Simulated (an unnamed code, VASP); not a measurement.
**GeH2 in two plane-wave programs**

One calculation is typed for both programs; each brings its own data sets. How far apart do they land? The cell is generated by rule, not measured, and may not be a known phase. The cell is taken from a series of runs on this material, whose earlier steps may have relaxed, scaled, displaced or heated it; both programs get it as it stands.

Method: plane waves, with VASP 6.6.1 beside it; PBEsol, in the unnamed code.

The structure was built from a prototype and need not be the compound's stable phase.

### 1. The structure

It takes space group I2_12_12_1 (No. 24, orthorhombic). Conventional cell: a = 6.104 Å, b = 6.104 Å, c = 6.500 Å, α = 90.00°, β = 90.00°, γ = 90.00°. Ge has 4 H at 1.90 to 1.95 Å nearest. Nearest to Ge lie 4 H at 1.89 Å. Nearest to H lie 2 Ge at 1.89 to 1.90 Å. H has 2 Ge at 1.89 to 1.95 Å nearest. Farther neighbours are not listed.

Coordinates:

```xyz
12
Lattice="4.3162 0.0000 3.2501 4.3162 0.0000 -3.2501 0.0000 4.3162 3.2501" Properties=species:S:1:pos:R:3 pbc="T T T"
Ge    0.0002    4.3160    3.2501
Ge    4.3160    0.0002    0.0000
Ge    2.1577    2.1577    1.6251
Ge    6.4746    2.1585    1.6251
H     1.3310    1.3418    0.1398
H     5.6580    1.3310   -0.1398
H     7.2905    2.9852    3.1103
H     2.9852    2.9743    3.3899
H     3.5083    0.8355    1.5702
H     3.4806    0.8078   -1.5702
H     5.1517    3.5083    4.9300
H     5.1240    3.4806    1.5702
```

### 2. VASP: single point, PBEsol, pair 1

With cell and atoms fixed, the geometry can't cause a difference; cores, projectors, grids and the points listed under the comparison can.

Lines of VASP's logs that name or quote its potential files are left out.

Input file INCAR:

```
SYSTEM = GeH2
PREC = Accurate
ENCUT = 500
EDIFF = 1E-06
NELM = 120
ISMEAR = 1
SIGMA = 0.15
LREAL = .FALSE.
ALGO = Normal
GGA = PS
NBANDS = 44
LORBIT = 11
LWAVE = .FALSE.
LCHARG = .FALSE.
ISIF = 2
LASPH = .TRUE.
GGA_COMPAT = .FALSE.
KPAR = 2
```

Input file POSCAR:

```
GeH2
1.0
    4.3161536403      0.0000000000      3.2501309717
    4.3161536403      0.0000000000     -3.2501309717
    0.0000000000      4.3161536403      3.2501309717
Ge H
4 8
Direct
    0.0000376045      0.0000000000      0.9999623955
    0.4999623955      0.5000000000      0.0000376045
    0.2500000000      0.2499041160      0.4999041160
    0.7500000000      0.7500958840      0.5000958840
    0.0202457672      0.2881219163      0.3108863568
    0.4797542328      0.8311321240      0.3083676836
    0.9772355595      0.7118780837      0.6916323164
    0.5227644405      0.1688678760      0.6891136432
    0.5511929827      0.2616450933      0.1935840356
    0.0680610577      0.7383549067      0.1871619240
    0.9488070173      0.2447770183      0.8128380760
    0.4319389423      0.7552229817      0.8064159644
```

Input file KPOINTS:

```
Automatic mesh
0
Gamma
8 8 8
0 0 0
```

The projector-augmented-wave data sets are Ge_d and H (PBE family, release 64).

The run is started by

```bash
mpirun -np 2 vasp_std
```

Numbers of over 12 decimals in the logs are rounded to 6 here.

Log:

```text
[banner, memory and clock lines left out]
running    2 mpi-ranks, on    1 nodes
 distrk:  each k-point on    1 cores,    2 groups
 distr:  one band on    1 cores,    1 groups

 POSCAR found type information on POSCAR GeH
 POSCAR found :  2 types and      12 ions
|                                                                             |
|               ----> ADVICE to this user running VASP <----                  |
|                                                                             |
|     You enforced a specific xc type in the INCAR file but a different       |
|     [... a line on the potential file left out ...]
|     I HOPE YOU KNOW WHAT YOU ARE DOING!                                     |
|                                                                             |

 LDA part: xc-table for (Slater+PW92), standard interpolation
 POSCAR, INCAR and KPOINTS ok, starting setup
 FFT: planning ... GRIDC
 FFT: planning ... GRID_SOFT
 FFT: planning ... GRID
 WAVECAR not read
 entering main loop
       N       E                     dE             d eps       ncg     rms          rms(c)
DAV:   1     0.599843009388E+03    0.59984E+03   -0.28916E+04 10208   0.350E+03
DAV:   2     0.723593115240E+02   -0.52748E+03   -0.49865E+03  8360   0.843E+02
DAV:   3    -0.343572733920E+02   -0.10672E+03   -0.10335E+03  9244   0.201E+02
DAV:   4    -0.412448316921E+02   -0.68876E+01   -0.67786E+01 10056   0.564E+01
DAV:   5    -0.414060508419E+02   -0.16122E+00   -0.16083E+00  9500   0.994E+00    0.585E+00
DAV:   6    -0.406840519235E+02    0.72200E+00   -0.47175E-01 11036   0.581E+00    0.295E+00
DAV:   7    -0.405052744815E+02    0.17878E+00   -0.56865E-01 10608   0.390E+00    0.553E-01
DAV:   8    -0.405068728718E+02   -0.15984E-02   -0.69628E-02 10560   0.382E+00    0.226E-01
DAV:   9    -0.405060460402E+02    0.82683E-03   -0.60219E-03 10588   0.137E+00    0.702E-02
DAV:  10    -0.405060887129E+02   -0.42673E-04   -0.25909E-03 11160   0.631E-01    0.743E-02
DAV:  11    -0.405060513979E+02    0.37315E-04   -0.32530E-04  9796   0.165E-01    0.417E-02
DAV:  12    -0.405060300103E+02    0.21388E-04   -0.10039E-04 11656   0.234E-01    0.927E-03
DAV:  13    -0.405060335654E+02   -0.35551E-05   -0.32959E-05 10092   0.524E-02    0.399E-03
DAV:  14    -0.405060335611E+02    0.42764E-08   -0.34433E-06  7220   0.345E-02
   1 F= -.40506034E+02 E0= -.40506183E+02  d E =0.449181E-03
```

Hardware: 2 MPI ranks of AMD EPYC 9R45 (Zen 5), shared host.

From OUTCAR (step 2):

```text
ion  position               nearest neighbor table
   1  0.000  0.000  1.000-   5 1.90   7 1.90
   2  0.500  0.500  0.000-   8 1.90   6 1.90
   3  0.250  0.250  0.500-   5 1.89   6 1.89   9 1.89  11 1.89
   4  0.750  0.750  0.500-   7 1.89   8 1.89  12 1.89  10 1.89
   5  0.020  0.288  0.311-   3 1.89   1 1.90
   6  0.480  0.831  0.308-   3 1.89   2 1.90
   7  0.977  0.712  0.692-   4 1.89   1 1.90
   8  0.523  0.169  0.689-   4 1.89   2 1.90
   9  0.551  0.262  0.194-   3 1.89
  10  0.068  0.738  0.187-   4 1.89
  11  0.949  0.245  0.813-   3 1.89
  12  0.432  0.755  0.806-   4 1.89

  LATTYP: Found a body centered tetragonal cell.
 ALAT       =     6.1039630154
 C/A-ratio  =     1.0649248573

 Subroutine GETGRP returns: Found  4 space group operations
 (whereof  2 operations were pure point group operations)

The static configuration has the point symmetry C_2 .
 The point group associated with its full space group is D_2 .

 Found     95 irreducible k-points:

   k-points           NKPTS =     95   k-points in BZ     NKDIM =     95   number of bands    NBANDS=     44

   dimension x,y,z NGX =    40 NGY =   40 NGZ =   40
   dimension x,y,z NGXF=    80 NGYF=   80 NGZF=   80

   ENCUT  =  500.0 eV  36.75 Ry    6.06 a.u.   9.85  9.85  9.85*2*pi/ulx,y,z

   NELECT =      64.0000    total number of electrons

 k-points in reciprocal lattice and weights: Automatic mesh
   0.00000000  0.00000000  0.00000000       0.002
   0.12500000 -0.00000000  0.00000000       0.008
   0.12500000 -0.00000000  0.12500000       0.008
   0.25000000 -0.00000000  0.00000000       0.008
   0.25000000 -0.00000000  0.25000000       0.008
   0.37500000  0.00000000  0.00000000       0.008
   0.37500000  0.00000000  0.37500000       0.008
   0.50000000 -0.00000000  0.00000000       0.004
   0.50000000 -0.00000000  0.50000000       0.004
[...]
0.37500000 -0.37500000  0.37500000       0.004
   0.50000000  0.50000000  0.50000000       0.002

 average (electrostatic) potential at core
       1 -75.2019       2 -75.2019       3 -75.1672       4 -75.1672       5 -32.7602
       6 -32.7602       7 -32.7602       8 -32.7602       9 -32.7465      10 -32.7465
      11 -32.7465      12 -32.7465

 E-fermi :   4.3086

 k-point     1 :       0.0000    0.0000    0.0000
  band No.  band energies     occupation
    ...
     29      -1.0884      2.00000
     30      -1.0753      2.00000
     31       2.1064      2.00000
     32       2.6605      2.00000
     33       3.1960      2.00000
     34       5.6789     -0.00000
     35       6.1810     -0.00000
     36       7.0204     -0.00000
     37       7.0330     -0.00000
     38       9.3419      0.00000
    ...

 k-point     2 :       0.1250   -0.0000    0.0000
  band No.  band energies     occupation
    ...
     29      -1.0825      2.00000
     30      -0.3097      2.00000
     31       1.8694      2.00000
     32       3.0500      2.00000
     33       3.2236      2.00000
     34       5.7685     -0.00000
     35       6.3995     -0.00000
     36       6.8801     -0.00000
     37       7.0816     -0.00000
     38       8.4526      0.00000
    ...

 k-point     3 :       0.1250   -0.0000    0.1250
  band No.  band energies     occupation
    ...
     29      -0.8605      2.00000
     30      -0.3459      2.00000
     31       1.8898      2.00000
     32       2.9669      2.00000
     33       3.2918      2.00000
     34       5.7738     -0.00000
     35       6.3978     -0.00000
     36       6.8375     -0.00000
     37       7.0958     -0.00000
     38       8.4443      0.00000
    ...

  Total       -0.0512983     -0.0512983      0.5188744     -0.0249405      0.0000000     -0.0000000
  in kB       -0.6787168     -0.6787168      6.8651207     -0.3299822      0.0000000     -0.0000000
  external PRESSURE =       1.8358957 kB  Pullay stress =       0.0000000 kB

  energy-cutoff  :      500.00
  volume of cell :      121.09
      direct lattice vectors                 reciprocal lattice vectors
     4.316153640  0.000000000  3.250130972     0.115843884 -0.115843884  0.153839954
     4.316153640  0.000000000 -3.250130972     0.115843884  0.115843884 -0.153839954
     0.000000000  4.316153640  3.250130972     0.000000000  0.231687767  0.000000000

 POSITION                                       TOTAL-FORCE (eV/Angst)
 -----------------------------------------------------------------------------------
      0.00016      4.31599      3.25013         0.026355     -0.026355     -0.000000
      4.31599      0.00016      0.00000        -0.026355      0.026355     -0.000000
      2.15766      2.15766      1.62507        -0.045948     -0.045948     -0.000000
      6.47464      2.15849      1.62507         0.045948      0.045948     -0.000000
      1.33096      1.34183      0.13979        -0.009500      0.015631      0.217035
      5.65799      1.33096     -0.13979         0.015631     -0.009500     -0.217035
      7.29047      2.98519      3.11034        -0.015631      0.009500     -0.217035
      2.98519      2.97432      3.38992         0.009500     -0.015631      0.217035
      3.50833      0.83554      1.57024         0.034703      0.025023     -0.100443
      3.48062      0.80782     -1.57024        -0.025023     -0.034703      0.100443
      5.15169      3.50833      4.93002         0.025023      0.034703      0.100443
      5.12397      3.48062      1.57024        -0.034703     -0.025023     -0.100443
 -----------------------------------------------------------------------------------
    total drift:                               -0.000000      0.000000     -0.000000

  FREE ENERGIE OF THE ION-ELECTRON SYSTEM (eV)
  ---------------------------------------------------
  free  energy   TOTEN  =       -40.5060335611 eV

  energy  without entropy=      -40.5064827425  energy(sigma->0) =      -40.50618329

 total charge
# of ion       s       p       d       tot
------------------------------------------
    1        1.288   0.888  10.047  12.222
    2        1.288   0.888  10.047  12.222
    3        1.284   0.904  10.049  12.236
    4        1.284   0.904  10.049  12.236
    5        0.486   0.015   0.000   0.501
    6        0.486   0.015   0.000   0.501
    7        0.486   0.015   0.000   0.501
    8        0.486   0.015   0.000   0.501
    9        0.482   0.015   0.000   0.497
   10        0.482   0.015   0.000   0.497
   11        0.482   0.015   0.000   0.497
   12        0.482   0.015   0.000   0.497
--------------------------------------------------
tot          9.017   3.701  40.190  52.909

[... 3 further parts left out ...]
```

The run ends at a pressure of 0.18 GPa, with forces up to 0.22 eV/Å.

### 3. The unnamed code: single point, PBEsol, pair 1

The unnamed code runs on its default PAW (the set named soft_2) files.

The same cell, functional, mesh and smearing now go to the unnamed code, which takes its cutoff from its data sets.

Input file input.yaml:

```yaml
crystal:
  lattice:
    - [4.3161536403, 0.0, 3.2501309717]
    - [4.3161536403, 0.0, -3.2501309717]
    - [0.0, 4.3161536403, 3.2501309717]
  atoms:
    - { symbol: Ge, position: [3.76045e-05, 0.0, -3.76045e-05] }
    - { symbol: Ge, position: [0.4999623955, 0.5, 3.76045e-05] }
    - { symbol: Ge, position: [0.25, 0.249904116, 0.499904116] }
    - { symbol: Ge, position: [0.75, 0.750095884, 0.500095884] }
    - { symbol: H, position: [0.0202457672, 0.2881219163, 0.3108863568] }
    - { symbol: H, position: [0.4797542328, 0.831132124, 0.3083676836] }
    - { symbol: H, position: [-0.0227644405, 0.7118780837, 0.6916323164] }
    - { symbol: H, position: [0.5227644405, 0.168867876, 0.6891136432] }
    - { symbol: H, position: [0.5511929827, 0.2616450933, 0.1935840356] }
    - { symbol: H, position: [0.0680610577, 0.7383549067, 0.187161924] }
    - { symbol: H, position: [0.9488070173, 0.2447770183, 0.812838076] }
    - { symbol: H, position: [0.4319389423, 0.7552229817, 0.8064159644] }
kpoints:
  mp_grid: { grid: [8, 8, 8] }
hamiltonian:
  xc: pbesol
scf:
  occupations: { method: methfessel_paxton, width: 0.15 }
output:
  forces: true
  stress: true
  eigenvalues: true
```

The run is started by

```bash
dft run input.yaml --threads 8 --pin off --max-ram 14336MiB --backend cpu --events-out ev --progress --plain --runs-dir out
```

Log:

```text
Engine: dft, aarch64-unknown-linux-gnu
Pseudopotentials: kind: paw
Pseudopotential: Ge, paw, valence charge 14, recommended cutoff 420 eV (normal), Ge.paw
Pseudopotential: H, paw, valence charge 1, recommended cutoff 420 eV (normal), H.paw
Functional definition: PBEsol
  exchange = pbesol_x
  correlation = pbesol_c
Crystal: 12 atoms, lattice volume = 121.095 Å³
Basis set: ecut = 420 eV, 2323 PW (Γ), exchange–correlation on 80×80×80 points (8 copies of the dense FFT grid, shifted against one another)
Bands: 44, of which v1, the nominal top of the filled ones, is band 32 counted from 1 (31 counted from 0)
Symmetry: 4 space group operations
Space group: I212121 (ITA 24), of the structure as read, at distance tolerance 4.9e-5 Å
k-points: 95 of 512 (time reversal used)
Non-local potential: Ge, projectors of the file, l = 0: 2, l = 1: 2, l = 2: 3, l = 3: 1
Non-local potential: H, projectors of the file, l = 0: 2, l = 1: 1
PAW form: soft (Blöchl's): semilocal exchange-correlation on the pseudo side does not see the compensation charge
PAW frozen core: Ge, regenerated for the run's functional, and the local potential with it (the file was generated under x = pbe(κ = 0.804, μ = 0.219515), c = pbe(β = 0.066725))
PAW one-centre angular grid: Ge, 590 points (default); XC on 64 Gauss nodes
PAW one-centre angular grid: H, 110 points (default); XC on 64 Gauss nodes
Initial density: superposition of atomic densities (neutral atoms: chi_scale 0, normalization atom), corrected by the library's trained network
Initial wavefunctions: pseudopotential atomic-orbital guess
Functional: x = pbesol(κ = 0.804, μ = 0.123457), c = pbesol(β = 0.046)
SCF iter   1: F=—  HF=-17133.596288 eV  |F-HF|=—  |Δ(HF+E_count)|=         —  Δρ=7.82e-3  dr2=5.80e-2  ethr=1.77e-3  ⟨swp⟩=5.6  Hψ=15858  notcnv=0  defer=12
preconditioner: auto → Kerker (q_TF=auto, 2.453 Å⁻¹)  [metal: Δε(μ)=0.014 eV  Ē_g=21.873 eV  σ=0.150 eV  W_gap=0.08  n_scr=26 (ndim 8)  ℏωp=27.0 eV  f_vac=0.000  D(μ)=2.41/eV (n_scr^D=12)]
SCF iter   2: F=—  HF=-17133.580798 eV  |F-HF|=—  |Δ(HF+E_count)|=   1.55e-2  S|Δr|=    0.00e0  Δρ=4.15e-3  dr2=1.71e-2  ethr=9.06e-5  ⟨swp⟩=1.0  Hψ=4940  notcnv=0  defer=15
SCF iter   3: F=—  HF=-17133.575604 eV  |F-HF|=—  |Δ(HF+E_count)|=   5.19e-3  S|Δr|=    0.00e0  Δρ=8.41e-4  dr2=4.66e-4  ethr=2.67e-5  ⟨swp⟩=3.0  Hψ=6987  notcnv=0  defer=15
SCF iter   4: F=—  HF=-17133.575018 eV  |F-HF|=—  |Δ(HF+E_count)|=   5.86e-4  S|Δr|=    0.00e0  Δρ=4.23e-4  dr2=1.28e-4  ethr=7.29e-7  ⟨swp⟩=2.0  Hψ=6712  notcnv=0  defer=15
SCF iter   5: F=—  HF=-17133.575081 eV  |F-HF|=—  |Δ(HF+E_count)|=   6.30e-5  S|Δr|=    0.00e0  Δρ=1.84e-4  dr2=2.66e-5  ethr=2.00e-7  ⟨swp⟩=2.0  Hψ=6781  notcnv=0  defer=15
SCF iter   6: F=—  HF=-17133.575053 eV  |F-HF|=—  |Δ(HF+E_count)|=   2.82e-5  S|Δr|=    0.00e0  Δρ=7.41e-5  dr2=5.47e-6  ethr=4.16e-8  ⟨swp⟩=2.2  Hψ=6185  notcnv=0  defer=15
SCF iter   7: F=—  HF=-17133.575049 eV  |F-HF|=—  |Δ(HF+E_count)|=   3.09e-6  S|Δr|=    0.00e0  Δρ=9.93e-6  dr2=1.89e-7  ethr=8.55e-9  ⟨swp⟩=2.0  Hψ=6777  notcnv=0  defer=15
SCF iter   8: F=-17133.575049 eV  HF=-17133.575049 eV  |F-HF|=7.31e-8  |Δ(HF+E_count)|=   4.37e-8  S|Δr|=    0.00e0  Δρ=5.55e-6  dr2=3.19e-8  ethr=1.56e-10  ⟨swp⟩=8.5  Hψ=16839  notcnv=0
SCF 1 converged in 8 iterations: F = -17133.575049 eV  dr2 = 3.19e-8
  greatest PAW one-centre occupation: 0.998 electrons in one spin orbital (limit 2), on the Ge atom at site 0 (counted from 0), in its partial waves of l = 2
SCF converged after 8 iterations
Stability not checked: this state was not tested for a lower state beside it, because cold or Methfessel-Paxton smearing, or corrected tetrahedra, fill the levels in a way that the test cannot read (fill_not_monotonic; see scf.lower_state_search)
Free energy (F): -17133.575049 eV
Harris-Foulkes:  -17133.575049 eV  (|F-HF|=7.31e-8)
Internal energy: -17133.575483 eV  (E = F + TS)
E sigma→0 (E₀):  -17133.575158 eV
Entropy (-TS):   0.000434 eV (0.036 meV/atom)
Fermi energy:    7.159628 eV
--- Per-component energies (eV) ---
  E_band       = -692.006480
  E_kinetic    = 543.470104
  E_local      = -9845.627946  (includes V_loc(G=0)·N_el)
  E_nonlocal   = 1676.610436
  E_hartree    = 4253.981774
  E_xc         = -368.690180
  E_vxc        = -348.014722  (∫ρ·V_xc dr)
  E_paw        = -7903.086266  (= ΣΔE_a)
  E_vpaw       = -1226.391722  (= ΣTr[D̂ρ^β])
  E_aug_tail   = -0.007043  (compensation charges beyond the density's cutoff)
  E_ewald      = -5493.898108
  E_core_change = 3.671745  (= ΣΔE_core)
  E_smearing   = 0.000434  (= −TS)
  E_closure    = 0.000000  (closes the sum)
  Σ components = -17133.575049   (vs F -17133.575049, Δ=0.00e0)
--- Forces (eV/Å), atoms counted from 1 ---
  atom   1  Ge     0.02659826    -0.02659826     0.00000000
  atom   2  Ge    -0.02659826     0.02659826     0.00000000
  atom   3  Ge    -0.04592172    -0.04592172     0.00000000
  atom   4  Ge     0.04592172     0.04592172     0.00000000
  atom   5  H     -0.00885611     0.01590749     0.21814093
  atom   6  H      0.01590749    -0.00885611    -0.21814093
  atom   7  H     -0.01590749     0.00885611    -0.21814093
  atom   8  H      0.00885611    -0.01590749     0.21814093
  atom   9  H      0.03522813     0.02346235    -0.10116767
  atom  10  H     -0.02346235    -0.03522813     0.10116767
  atom  11  H      0.02346235     0.03522813     0.10116767
  atom  12  H     -0.03522813    -0.02346235    -0.10116767
  max |Σ_I F_I| component: 1.39e-17 eV/Å
--- Stress (GPa, compression-positive) ---
        0.228056      -0.031058      -0.000000
       -0.031058       0.228056      -0.000000
       -0.000000      -0.000000       0.968550
  P = ⅓ Tr σ = 0.4749 GPa (4.749 kbar)
--- Band table (eV; the first three rows and the last of 95) ---
  k-point 0: bands = [... 28 lower, 1.7635, 1.7766, 4.9566, 5.5125, 6.0469, 8.5315, 9.0282, 9.8722, ... 8 higher]
  k-point 1: bands = [... 28 lower, 2.6001, 2.6432, 4.9408, 5.7392, 6.0611, 8.6330, 9.1555, 9.3482, ... 8 higher]
  k-point 2: bands = [... 28 lower, 3.8132, 3.8553, 4.6345, 6.3435, 6.4385, 7.8447, 8.9228, 9.8367, ... 8 higher]
  k-point 94: bands = [... 28 lower, 3.0864, 3.0890, 7.2809, 7.4693, 9.4425, 9.7370, 10.3602, 10.4472, ... 8 higher]
```

Elapsed: 5.6 s, on 8 threads of Arm Neoverse V2, shared host.

In the SCF lines HF is the Harris–Foulkes energy and dr2 the Hartree energy of the density residual, in eV; the loop may stop once dr2 is under the threshold and the program's other checks hold. Hψ counts applications of the Hamiltonian.

The run ends at a pressure of 0.47 GPa, with forces up to 0.22 eV/Å.

### 4. Side by side

Known differences besides the potentials themselves: the cutoff is 420 eV in the unnamed code and 500 eV in VASP; the unnamed code makes its cores anew for this functional, VASP keeps those of its PBE data sets. Total energies have different zeros and are not compared.

Both answers:

| quantity | unnamed code | VASP | difference |
| --- | --- | --- | --- |
| pressure (GPa) | 0.47 | 0.18 | +0.29 |

Forces on 7 of the 12 atoms, those with the largest forces and the largest differences (eV/Å; atoms numbered as in POSCAR):

| atom | unnamed code x, y, z | VASP x, y, z |
| --- | --- | --- |
| H5 | -0.009, 0.016, 0.218 | -0.009, 0.016, 0.217 |
| H6 | 0.016, -0.009, -0.218 | 0.016, -0.009, -0.217 |
| H7 | -0.016, 0.009, -0.218 | -0.016, 0.009, -0.217 |
| H8 | 0.009, -0.016, 0.218 | 0.009, -0.016, 0.217 |
| H9 | 0.035, 0.023, -0.101 | 0.035, 0.025, -0.100 |
| H10 | -0.023, -0.035, 0.101 | -0.025, -0.035, 0.100 |
| H12 | -0.035, -0.023, -0.101 | -0.035, -0.025, -0.100 |

The forces differ by 0.8 meV/Å r.m.s., which is 0.9 % of the r.m.s. force of 0.083 eV/Å (both taken over all components).

[end of part 1 of 2]

[Lines on the potential files, build, host, timing and source positions are cut from VASP's logs without a mark.]

[Logs are printed without paths, hosts, clocks, repeated set-up lines and the standing remarks that a program may print on its own settings, such as how far it seeks lower states.]

[Hosts, paths, dates, database ids (printed as entryN), source tags and the programs' standing remarks are cut or masked in the printed files.]

[VASP runs that did not converge can be left out without a line of their own.]
